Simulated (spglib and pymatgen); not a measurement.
Space group P2₁ (No. 4); a = 7.4342 Å, b = 6.2196 Å, c = 7.6209 Å, α = γ = 90.00°, β = 117.77°

```csv
atom,site,symmetry,x,y,z
Ba,2a,1,0.1359,0.7402,0.3960
Ba,2a,1,0.3078,0.2442,0.1435
Nd,2a,1,0.4019,0.2388,0.6640
Al,2a,1,0.8317,0.2270,0.1635
O,2a,1,0.5006,0.0020,0.4882
O,2a,1,0.0932,0.2603,0.3443
O,2a,1,0.6949,0.4244,0.2253
O,2a,1,0.2246,0.7521,0.0904
O,2a,1,0.2351,0.4629,0.7929
```

Problem. List all atoms of the conventional cell.

Solution. 18 atoms, in fractional coordinates:

```csv
atom,x,y,z
Ba,0.1359,0.7402,0.3960
Ba,0.8641,0.2402,0.6040
Ba,0.3078,0.2442,0.1435
Ba,0.6922,0.7442,0.8565
Nd,0.4019,0.2388,0.6640
Nd,0.5981,0.7388,0.3360
Al,0.1683,0.7270,0.8365
Al,0.8317,0.2270,0.1635
O,0.4994,0.5020,0.5118
O,0.5006,0.0020,0.4882
O,0.0932,0.2603,0.3443
O,0.9068,0.7603,0.6557
O,0.3051,0.9244,0.7747
O,0.6949,0.4244,0.2253
O,0.2246,0.7521,0.0904
O,0.7754,0.2521,0.9096
O,0.2351,0.4629,0.7929
O,0.7649,0.9629,0.2071
```

Coordinates from mp-555284 of the Materials Project (computed, not measured). By spglib and pymatgen, symprec 0.01 Å.
